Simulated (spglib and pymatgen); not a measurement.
Simulated powder pattern, Cu Kα, λ = 1.54184 Å (kinematic, ideal powder, no thermal factors, no anomalous dispersion; the 14 strongest lines at most, above 1 %, up to 2θ = 90°):

| 2θ (°) | I/Imax (%) |
|---|---|
| 23.16 | 28 |
| 23.65 | 19 |
| 26.05 | 28 |
| 31.65 | 18 |
| 33.34 | 100 |
| 33.87 | 18 |
| 34.27 | 24 |
| 42.06 | 13 |
| 47.34 | 16 |
| 48.38 | 14 |
| 48.96 | 17 |
| 53.06 | 23 |
| 60.78 | 21 |
| 64.34 | 12 |

**Question.** Which structure gives this pattern?
A) Ho3ScO6, R-3, hexagonal axes (No. 148), a = b = 9.3909 Å, c = 10.8930 Å, α = β = 90.00°, γ = 120.00°
B) Ho6ReO12, R-3, hexagonal axes (No. 148), a = b = 9.7107 Å, c = 9.2370 Å, α = β = 90.00°, γ = 120.00°
C) HoVO3, Pnma (No. 62), a = 5.6539 Å, b = 7.5252 Å, c = 5.2326 Å, α = β = γ = 90.00°
D) HoRhO3, Pnma (No. 62), a = 5.7395 Å, b = 7.5504 Å, c = 5.2025 Å, α = β = γ = 90.00°

**Answer.** C, HoVO3, Pnma (No. 62), a = 5.6539 Å, b = 7.5252 Å, c = 5.2326 Å, α = β = γ = 90.00°

Other candidates: Ho3ScO6, DFT-relaxed, Materials Project mp-13840; HoRhO3, DFT-relaxed, Materials Project mp-1212108; Ho6ReO12, DFT-relaxed, Materials Project mp-753766.

The structure is the DFT-relaxed one (GGA, GGA+U or r2SCAN) of Materials Project entry mp-19024. By spglib and pymatgen, symprec 0.01 Å.
